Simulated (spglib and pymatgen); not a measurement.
Space group P2₁3 (No. 198); a = b = c = 6.5426 Å, α = β = γ = 90.00°

```tsv
atom	site	symmetry	x	y	z
Eu	4a	.3.	0.1255	0.1255	0.1255
Ge	4a	.3.	0.8283	0.8283	0.8283
Pt	4a	.3.	0.4219	0.4219	0.4219
```

In the conventional cell, repeated periodically, the Eu atom at (0.1255, 0.1255, 0.1255) of the first cell is replaced by Sc; no atom relaxes.

Q: What space group results, and how do the sites split?

A: Trigonal, point group 3 (order 3, from 12), Pearson symbol hR12. Geometry alone; nothing is said of energy. Sites in one of the equivalent settings:

Space group R3, hexagonal axes (No. 146); a = 9.253 Å, b = 9.253 Å, c = 11.332 Å, α = 90.00°, β = 90.00°, γ = 120.00°

```tsv
atom	site	symmetry	x	y	z
Sc	3a	3.	0.0000	0.0000	0.1255
Eu	9b	1	0.0830	0.6661	0.2915
Ge	9b	1	0.1144	0.3856	0.0572
Ge	3a	3.	0.0000	0.0000	0.8283
Pt	3a	3.	0.0000	0.0000	0.4219
Pt	9b	1	0.3854	0.1146	0.1927
```

The structure is the DFT-relaxed one (GGA, GGA+U or r2SCAN) of Materials Project entry mp-19798. By spglib and pymatgen, symprec 0.01 Å.
